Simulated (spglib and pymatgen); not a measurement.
# Cs(Nb3S4)2: a form to analyse

```
CELL_PARAMETERS angstrom
      9.85130     0.00000     0.00000
     -4.92565     8.53148     0.00000
      0.00000     0.00000     3.41235
ATOMIC_POSITIONS crystal
  Cs 0.00000 0.00000 0.00000
  Nb 0.48611 0.37739 0.24876
  Nb 0.51389 0.62261 0.75124
  Nb 0.62261 0.10872 0.24876
  Nb 0.37739 0.89128 0.75124
  Nb 0.89128 0.51389 0.24876
  Nb 0.10872 0.48611 0.75124
  S  0.33333 0.66667 0.25073
  S  0.66667 0.33333 0.74927
  S  0.35120 0.05994 0.25363
  S  0.64880 0.94006 0.74637
  S  0.94006 0.29126 0.25363
  S  0.05994 0.70874 0.74637
  S  0.70874 0.64880 0.25363
  S  0.29126 0.35120 0.74637
```

### Question
Give it as an XYZ file.

### Answer

```xyz
15
Lattice="9.8513 0.0000 0.0000 -4.9256 8.5315 0.0000 0.0000 0.0000 3.4123" Properties=species:S:1:pos:R:3 pbc="T T T"
Cs     0.0000     0.0000     0.0000
Nb     2.9299     3.2197     0.8489
Nb     1.9957     5.3118     2.5635
Nb     5.5980     0.9275     0.8489
Nb    -0.6724     7.6039     2.5635
Nb     6.2490     4.3842     0.8489
Nb    -1.3234     4.1472     2.5635
S      0.0000     5.6877     0.8556
S      4.9256     2.8438     2.5568
S      3.1645     0.5114     0.8655
S      1.7611     8.0201     2.5469
S      7.8262     2.4849     0.8655
S     -2.9005     6.0466     2.5469
S      3.7862     5.5352     0.8655
S      1.1394     2.9963     2.5469
```

The structure is the DFT-relaxed one (GGA, GGA+U or r2SCAN) of Materials Project entry mp-1229220. By spglib and pymatgen, symprec 0.01 Å.
